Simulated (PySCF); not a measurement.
Gas-phase reaction: TiF₄ + 2 Br₂ ⇌ TiBr₄ + 2 F₂

Method: PySCF energies plus ideal-gas RRHO corrections (1 bar). † marks an energy on the PBE0/def2-TZVP geometry and frequencies; other levels use their own. MP2 freezes the core. 6-31G* has spherical d functions here. All species are closed-shell singlets. B3LYP is the form with VWN-RPA correlation. Br: all electrons, no relativistic terms. MP2 isn't extrapolated to the basis-set limit; its ΔH°(298 K) is 918.2 kJ in def2-SVP and 914.6 kJ in def2-TZVPP. The harmonic model lacks anharmonicity and excited electronic states, which grow with temperature; levels with a mode under 35 cm⁻¹ are left out. Soft modes under 120 cm⁻¹ make the harmonic entropy rough for TiBr₄.

ΔH° and ΔS° at 298 K: B3LYP/6-31G* 986 kJ, 7 J/K; BLYP/def2-TZVP† 958 kJ, 7 J/K; MP2/def2-TZVPP† 915 kJ, 7 J/K.

Problem. With the heat capacities included, give log10 K (1 bar) at 600, 800, 1000, 1200, 1600 K from B3LYP/6-31G*, BLYP/def2-TZVP†, MP2/def2-TZVPP†.

Solution. 
```
T (K)  B3LYP/6-31G*  BLYP/def2-TZVP†  MP2/def2-TZVPP†
-----  ------------  ---------------  ---------------
600           -85.4            -83.0            -79.2
800           -63.9            -62.1            -59.3
1000          -51.0            -49.6            -47.3
1200          -42.4            -41.3            -39.4
1600          -31.7            -30.8            -29.4
```
